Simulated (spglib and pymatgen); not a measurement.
Simulated powder pattern, Co Kα, λ = 1.79026 Å (kinematic, ideal powder, no thermal factors, no anomalous dispersion; the 14 strongest lines at most, above 1 %, up to 2θ = 90°):

```tsv
2θ (°)	I/Imax (%)
33.09	98
33.23	100
38.42	21
38.50	45
55.40	17
55.53	56
55.77	13
66.13	12
66.15	28
66.21	12
66.40	25
69.43	8.8
69.76	9.3
82.51	8.6
```

Question: Which structure gives this pattern?
(A) NdSbO4, P2₁/c (No. 14), a = 7.6747 Å, b = 5.5152 Å, c = 7.6632 Å, α = γ = 90.00°, β = 100.32°
(B) Re2SbO6, C2/c (No. 15), a = 16.0883 Å, b = 4.9589 Å, c = 5.5048 Å, α = γ = 90.00°, β = 91.70°
(C) KSbO3, Fd-3m, origin choice 1 (No. 227), a = b = c = 10.6287 Å, α = β = γ = 90.00°
(D) Nd3SbO7, Cmcm (No. 63), a = 7.6553 Å, b = 10.8807 Å, c = 7.7028 Å, α = β = γ = 90.00°

Answer: D, Nd3SbO7, Cmcm (No. 63), a = 7.6553 Å, b = 10.8807 Å, c = 7.7028 Å, α = β = γ = 90.00°

Other candidates: NdSbO4, DFT-relaxed, Materials Project mp-13195; KSbO3, DFT-relaxed, Materials Project mp-16293; Re2SbO6, DFT-relaxed, Materials Project mp-15910.

Coordinates from mp-769366 of the Materials Project (computed, not measured). Worked out with spglib and pymatgen to 0.01 Å.
